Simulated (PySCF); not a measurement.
Gas-phase reaction: 6 AlOH + O3 → 3 Al2O + 3 H2O2

Energies from PySCF, thermal terms from the rigid-rotor harmonic-oscillator model, ideal gas at 1 bar. 'Table' is the NASA 1993 thermochemical table (part measured, part estimated). After a fit of one offset per element over all species, the range-separated, M06-2X, PBE0/def2-QZVP and CCSD(T)/def2-TZVPP enthalpies, where run, lie to one side of the table for O3 (+19 kJ/mol), Al2O (-34 kJ/mol): a fault of the table's entry, another state or a shared error of the levels is possible; this was not checked at source. † marks an energy on the PBE0/def2-TZVP geometry and frequencies; other levels use their own. CCSD(T) freezes the core. All species are closed-shell singlets. CCSD(T) isn't extrapolated to the basis-set limit. Strong static correlation: O3. The table's entry may be an old estimate for AlOH, Al2O (not checked at source). Warning, large T1 diagnostic: Al2O, O3 (CCSD(T)/def2-SVP†, CCSD(T)/def2-TZVPP†).

```tsv
level	ΔH°(298 K), kJ
table	93.2
CCSD(T)/def2-SVP†	(withheld)
CCSD(T)/def2-TZVPP†	63.9
M06-2X/def2-TZVP†	(withheld)
PBE/def2-SVP	(withheld)
PBE/def2-TZVP†	114.3
PBE0/def2-SVP†	67.8
PBE0/def2-TZVP	68.7
r2SCAN/def2-TZVP†	(withheld)
LDA/def2-TZVP†	115.2
```

Question: Some entries are withheld; supply them.

Answer: 
- CCSD(T)/def2-SVP†, ΔH°(298 K), kJ: 54.8
- M06-2X/def2-TZVP†, ΔH°(298 K), kJ: 34.1
- PBE/def2-SVP, ΔH°(298 K), kJ: 116.0
- r2SCAN/def2-TZVP†, ΔH°(298 K), kJ: 100.8
